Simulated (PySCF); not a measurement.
Gas-phase reaction: 6 GeH₂F₂ → Ge₃H₈ + 2 H₂ + 3 GeF₄

Computed with PySCF and rigid-rotor harmonic-oscillator thermochemistry at 1 bar. † marks an energy on the PBE0/def2-TZVP geometry and frequencies; other levels use their own. CCSD(T) freezes the core. 6-31G* has spherical d functions here. All species are closed-shell singlets. Ge: all electrons, no relativistic terms. GeH₂F₂: computed as isolated molecules; such fragments, hydroxides, amides, oligomers or adducts are transient or little studied in the gas. CCSD(T) isn't extrapolated to the basis-set limit. The harmonic model lacks anharmonicity and excited electronic states, which grow with temperature; levels with a mode under 35 cm⁻¹ are left out. Internal rotation in Ge₃H₈ is treated as a harmonic vibration of one conformer, which makes the entropy rough.

```
level               ΔE electronic, kJ  ΔH°(298 K), kJ  ΔS°(298 K), J/K  ΔG°(800 K), kJ
------------------  -----------------  --------------  ---------------  --------------
CCSD(T)/def2-SVP†                   6              -8             -107              63
HF/6-31G*                          51              32             -111             105
HF/def2-TZVP†                      56              42             -107             113
PBE0/def2-QZVP†                     9              -4             -107              67
PBE0/def2-SVP†                     27              14             -107              85
LDA/def2-TZVP†                     -9             -22             -107              49
ωB97X-V/def2-TZVP†                 14               1             -107              72
```
ΔH° is lowest at LDA/def2-TZVP† and highest at HF/def2-TZVP†. No reference value is set beside these.
